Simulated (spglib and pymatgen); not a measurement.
# MnCrB2: one structure

The cell below is in an arbitrary setting: basis, origin, orientation and order of atoms are not standard.

```cif
data_B4Cr2Mn2
_chemical_formula_sum 'B4 Cr2 Mn2'
_space_group_name_H-M_alt 'P 1'
_space_group_IT_number 1
_cell_length_a 4.17185
_cell_length_b 2.93119
_cell_length_c 8.28419
_cell_angle_alpha 110.722
_cell_angle_beta 104.395
_cell_angle_gamma 45.363
loop_
_space_group_symop_operation_xyz
  'x, y, z'
loop_
_atom_site_label
_atom_site_type_symbol
_atom_site_fract_x
_atom_site_fract_y
_atom_site_fract_z
_atom_site_occupancy
B1 B 0.66961 0.91300 0.81569 1
B2 B 0.16961 0.91300 0.31569 1
B3 B 0.16961 0.54711 0.44980 1
B4 B 0.66961 0.54711 0.94980 1
Cr1 Cr 0.16961 0.62217 0.02486 1
Cr2 Cr 0.66961 0.62217 0.52486 1
Mn1 Mn 0.16961 0.83468 0.73737 1
Mn2 Mn 0.66961 0.83468 0.23737 1
```

Q: Find the space group, the conventional cell and the occupied Wyckoff positions.

A: Orthorhombic, point group mm2, Pearson symbol oS8; the primitive cell holds 4 atoms. Sites, in one of the equivalent choices of origin:

Space group Amm2 (No. 38); a = 2.931 Å, b = 2.969 Å, c = 7.748 Å, α = 90.00°, β = 90.00°, γ = 90.00°

```csv
atom,site,symmetry,x,y,z
Mn,2a,mm2,0.0000,0.0000,0.1446
Cr,2b,mm2,0.5000,0.5000,0.3571
B,2b,mm2,0.5000,0.5000,0.0662
B,2a,mm2,0.0000,0.0000,0.4321
```

Coordinates from mp-1221636 of the Materials Project (computed, not measured). By spglib and pymatgen, symprec 0.01 Å.
